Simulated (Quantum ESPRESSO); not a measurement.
Quadrupole interaction in Cs$_{3}$YF$_{6}$

```
CELL_PARAMETERS angstrom
      0.00000     4.95559     4.95559
      4.95559     0.00000     4.95559
      4.95559     4.95559     0.00000
ATOMIC_POSITIONS crystal
  Cs 0.75000 0.75000 0.75000
  Cs 0.25000 0.25000 0.25000
  Cs 0.50000 0.50000 0.50000
  Y  0.00000 0.00000 0.00000
  F  0.78176 0.21824 0.21824
  F  0.21824 0.78176 0.78176
  F  0.21824 0.78176 0.21824
  F  0.78176 0.21824 0.78176
  F  0.21824 0.21824 0.78176
  F  0.78176 0.78176 0.21824
```
Geometry: a computed entry of the Materials Project; it was not checked against measured cells. It is Cs3YF6 in Fm-3m; whether this form has been observed was not checked. Stability against distortions was not tested. The run has no spin polarisation.

Principal values are ordered |Vxx| ≤ |Vyy| ≤ |Vzz|, η = (Vxx − Vyy)/Vzz, and C_Q = eQVzz/h is given by its size. Cores are frozen. Against all-electron runs on small test molecules, this scheme's |Vzz| missed by −6 to +4 % (−29 % in KF) on F. Static lattice: thermal averaging is not included.

Quadrupole moments taken as inputs (sizes, barn, from the tables of PySCF and pymatgen): ¹³³Cs 0.00343.

Problem. What do the calculations give at each independent site (field gradients by PBE PAW (JTH datasets; density from pw.x of a modified build of Quantum ESPRESSO, gradients reconstructed from it by a script), 22.5 Ha, k-mesh 4×4×4 through Γ)?

Solution. 
```
site                         site symmetry  Vzz (10²¹ V/m²)   η_Q  ∣C_Q∣ (MHz)
---------------------------  -------------  ---------------  ----  -----------
Cs1 (atoms 1, 2)                      -43m                0     –    0 (¹³³Cs)
Cs2 (atom 3)                          m-3m                0     –    0 (¹³³Cs)
Y (atom 4)                            m-3m                0     –            –
F (atoms 5, 6, 7, 8, 9, 10)            4mm            -0.47  0.00            –
```
